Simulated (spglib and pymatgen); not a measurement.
Sr$_{2}$HfO$_{4}$: tetragonal, a = 4.0785 Å, b = 4.0785 Å, c = 12.7458 Å, α = 90.00°, β = 90.00°, γ = 90.00°.

**Question.** Compute d for (321) and (0 2 -1) and their interplanar angle.

**Answer.** d(321) = 1.127 Å, d(0 2 -1) = 2.014 Å, angle between normals 57.9°; both lie in the zone [-4 3 6].

**Question.** Compute d for (-1 3 2) and (213) and their interplanar angle.

**Answer.** d(-1 3 2) = 1.264 Å, d(213) = 1.676 Å, angle between normals 78.1°; both lie in the zone [1 1 -1].

**Question.** Give the spacings of the planes (-1 -1 2) and (-1 2 2) and the angle between them.

**Answer.** d(-1 -1 2) = 2.627 Å, d(-1 2 2) = 1.754 Å, angle between normals 99.4°; both lie in the zone [-2 0 -1].

Coordinates from mp-768305 of the Materials Project (computed, not measured). (spglib and pymatgen; tolerance 0.01 Å.)
